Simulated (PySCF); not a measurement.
Gas-phase reaction: CCl₃ = CCl + Cl₂

Energies from PySCF, thermal terms from the rigid-rotor harmonic-oscillator model, ideal gas at 1 bar. Table values come from the NASA 1993 polynomials. After a fit of one offset per element over all species, the range-separated, M06-2X, PBE0/def2-QZVP and CCSD(T)/def2-TZVPP enthalpies, where run, lie to one side of the table for CCl (-67 kJ/mol): a fault of the table's entry, another state or a shared error of the levels is possible; this was not checked at source. † marks an energy on the PBE0/def2-TZVP geometry and frequencies; other levels use their own. MP2 and CCSD(T) freeze the core. 6-31G* has spherical d functions here. Open shells (unrestricted): CCl₃ (multiplicity 2), CCl (multiplicity 2, electronic degeneracy 4); the rest are closed-shell singlets. Spin-orbit splitting is ignored; it lowers the true energy and changes the entropy of CCl. B3LYP is the form with VWN-RPA correlation. For this reaction the table lies outside the span of B3LYP, CCSD(T), M06-2X, MP2, PBE0, r2SCAN, ωB97M-V, ωB97X-V in their largest bases here; which side is off was not settled. MP2 isn't extrapolated to the basis-set limit; its ΔH°(298 K) is 410.2 kJ in def2-SVP and 392.9 kJ in def2-TZVPP. CCSD(T) isn't extrapolated to the basis-set limit; its ΔH°(298 K) is 371.8 kJ in def2-SVP and 354.1 kJ in def2-TZVPP. The harmonic model lacks anharmonicity and excited electronic states, which grow with temperature; levels with a mode under 35 cm⁻¹ are left out. The table's entry may be an old estimate for CCl₃, CCl (not checked at source).

ΔH° and ΔS° at 298 K: table 423 kJ, 151 J/K; B3LYP/6-31G* 370 kJ, 147 J/K; CCSD(T)/def2-TZVPP† 354 kJ, 146 J/K; MP2/def2-TZVPP† 393 kJ, 146 J/K; PBE/def2-SVP 402 kJ, 147 J/K; PBE/def2-TZVP† 375 kJ, 146 J/K.

Problem. With the heat capacities included, give log10 K at 1000, 1200, 1600, 1800, 2000 K for each.

Solution. 
```json
[
 {"T (K)": "1000", "table": "-14.2", "B3LYP/6-31G*": "-11.7", "CCSD(T)/def2-TZVPP†": "-10.9", "MP2/def2-TZVPP†": "-13.0", "PBE/def2-SVP": "-13.4", "PBE/def2-TZVP†": "-12.0"},
 {"T (K)": "1200", "table": "-10.6", "B3LYP/6-31G*": "-8.5", "CCSD(T)/def2-TZVPP†": "-7.9", "MP2/def2-TZVPP†": "-9.6", "PBE/def2-SVP": "-9.9", "PBE/def2-TZVP†": "-8.8"},
 {"T (K)": "1600", "table": "-6.0", "B3LYP/6-31G*": "-4.5", "CCSD(T)/def2-TZVPP†": "-4.1", "MP2/def2-TZVPP†": "-5.4", "PBE/def2-SVP": "-5.6", "PBE/def2-TZVP†": "-4.8"},
 {"T (K)": "1800", "table": "-4.5", "B3LYP/6-31G*": "-3.2", "CCSD(T)/def2-TZVPP†": "-2.8", "MP2/def2-TZVPP†": "-4.0", "PBE/def2-SVP": "-4.2", "PBE/def2-TZVP†": "-3.5"},
 {"T (K)": "2000", "table": "-3.3", "B3LYP/6-31G*": "-2.2", "CCSD(T)/def2-TZVPP†": "-1.9", "MP2/def2-TZVPP†": "-2.9", "PBE/def2-SVP": "-3.1", "PBE/def2-TZVP†": "-2.4"}
]
```
Ten kJ in ΔG° is worth 0.52 decades in K at 1000 K and 0.26 at 2000 K. Holding ΔH° and ΔS° at their 298 K values would give -3.2 (table), -2.0 (B3LYP/6-31G*), -1.6 (CCSD(T)/def2-TZVPP†) at 2000 K.
